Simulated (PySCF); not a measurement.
Gas-phase reaction: 3 SiHCl + 2 H = 2 SiH₂ + SiHCl₃

Energies from PySCF (xtb for GFN2), thermal terms from the rigid-rotor harmonic-oscillator model, ideal gas at 1 bar. † marks an energy on the PBE0/def2-TZVP geometry and frequencies; other levels use their own. CCSD(T) freezes the core. 6-31G* has spherical d functions here. Open shells (unrestricted): H (multiplicity 2); the rest are closed-shell singlets. GFN2 has no spin-polarisation term. B3LYP is the form with VWN-RPA correlation. SiHCl: computed as isolated molecules; such fragments, hydroxides, amides, oligomers or adducts are transient or little studied in the gas. CCSD(T) isn't extrapolated to the basis-set limit; its ΔH°(298 K) is -546.9 kJ in def2-SVP and -564.1 kJ in def2-TZVPP. The harmonic model lacks anharmonicity and excited electronic states, which grow with temperature; levels with a mode under 35 cm⁻¹ are left out.

```csv
level,"ΔE electronic, kJ","ΔH°(298 K), kJ","ΔS°(298 K), J/K","ΔG°(1600 K), kJ"
B3LYP/6-31G*,-566,-536,-255,-112
B3LYP/def2-TZVP†,-573,-543,-254,-121
CCSD(T)/def2-SVP†,-577,-547,-254,-124
GFN2-xTB,-645,-616,-250,-202
M06-2X/def2-TZVP†,-577,-547,-254,-125
PBE/def2-SVP,-549,-520,-253,-99
PBE/def2-TZVP†,-549,-519,-254,-97
PBE0/def2-QZVP†,-573,-543,-254,-120
PBE0/def2-SVP†,-573,-543,-254,-121
PBE0/def2-TZVP,-573,-543,-254,-121
```
ΔH° is lowest at GFN2-xTB and highest at PBE/def2-TZVP†. No reference value is set beside these.
